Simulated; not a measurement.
In doubt: masses and optical values from hybrid runs of this build are listed as unsure (in some of the runs), which bears on the screening that GW takes from such a start.

Consider MoSeO (2H monolayer (Janus)).

The cell holds 3 atoms: 1 Mo, 1 O and 1 Se. Cell: a = 3.009 Å, b = 3.009 Å, c = 28.900 Å, α = 90.0°, β = 90.0°, γ = 120.0°. Vacuum lies along c.

```xyz
3
Lattice="3.0092 0.0000 0.0000 -1.5046 2.6061 0.0000 0.0000 0.0000 28.9000" Properties=species:S:1:pos:R:3
Mo    0.0000    1.7374   14.7825
O     1.5046    0.8687   15.8734
Se    1.5046    0.8687   13.0266
```

The structure was relaxed with LDA. The runs that relaxed it are not among those shown.

Gaps computed with an electronic-structure code without a self-energy: HSE06 1.46 eV, r2SCAN 1.00 eV and PBE0 2.14 eV.

**Question.** What gap should G0W0 on HSE06 give (6×6×1 mesh, 204 empty bands, screening to 54 eV, PAW set soft_1 files)?

About 1.87 eV: on its mesh the run moves the gap from 1.46 eV by +0.41 eV. Among the scalar-relativistic levels given, PBE0 is nearest (+0.27 eV). Bands and cutoff are finite, so the gap is not at the basis limit. The miss can reach some tenths of an eV and take either sign; the mesh is an error of its own. The mesh in the plane is coarse for a sheet; gap and any exciton binding can still move on denser ones. The many-body steps are scalar-relativistic: spin-orbit coupling is not in them.

Measured cost of this study's runs, whether or not they are used above (MoSeO, 3 atoms), all on 4 threads of Arm Neoverse V1, shared host:

| run | level | k-mesh | cutoff | empty bands | screening cutoff | frequencies | wall time |
| --- | --- | --- | --- | --- | --- | --- | --- |
| SCF and bands | HSE06 | 6×6×1 | 420 eV | – | – | – | 55 s |
| SCF and bands | r2SCAN | 9×9×1 | 500 eV | – | – | – | 7.9 s |
| G0W0 | HSE06 | 6×6×1 | 420 eV | 204 | 54 eV | contour deformation | 3.1 min |
| SCF and bands | PBE0 | 6×6×1 | 420 eV | – | – | – | 52 s |

[Paths, hosts, dates, memory and timing lines, banners, echoed tables and standing remarks are left out of the program output.]

[Logs are printed without paths, hosts, clocks, repeated set-up lines and the standing remarks that a program may print on its own settings, such as how far it seeks lower states.]

[Runs of the session that timed out or met a known fault of the program may be left out.]

[Cells called generated may have been cut or substituted from an entry of the Crystallography Open Database or the Materials Project.]

[Hosts, paths, dates, database ids (printed as entryN), source tags and the programs' standing remarks are cut or masked in the printed files.]
